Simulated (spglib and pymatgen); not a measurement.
SmGePt in Pmmn

Space group Pmmn, origin choice 1 (No. 59); a = 4.420 Å, b = 14.408 Å, c = 7.605 Å, α = β = γ = 90.00°

```
atom  site  symmetry       x       y       z
----  ----  --------  ------  ------  ------
Sm      4e       m..  0.5000  0.2524  0.2099
Sm      2b       mm2  0.5000  0.0000  0.2920
Sm      2a       mm2  0.0000  0.0000  0.7039
Ge      4e       m..  0.0000  0.1495  0.4097
Ge      4e       m..  0.0000  0.4053  0.0890
Pt      4e       m..  0.0000  0.1093  0.0786
Pt      4e       m..  0.0000  0.3485  0.4170
```

Do the factor-group analysis of the Γ-point phonons.

Point group mmm, 24 atoms in the primitive cell, 72 modes. Γ = 12Ag + 5B1g + 7B2g + 12B3g + 5Au + 12B1u + 12B2u + 7B3u. Acoustic: B1u + B2u + B3u. IR active: 11B1u + 11B2u + 6B3u. Raman active: 12Ag + 5B1g + 7B2g + 12B3g. Silent: 5Au. (Labels as in phonopy's character tables, standard setting.)

Coordinates from mp-505483 of the Materials Project (computed, not measured). Analysis: spglib and pymatgen, 0.01 Å.
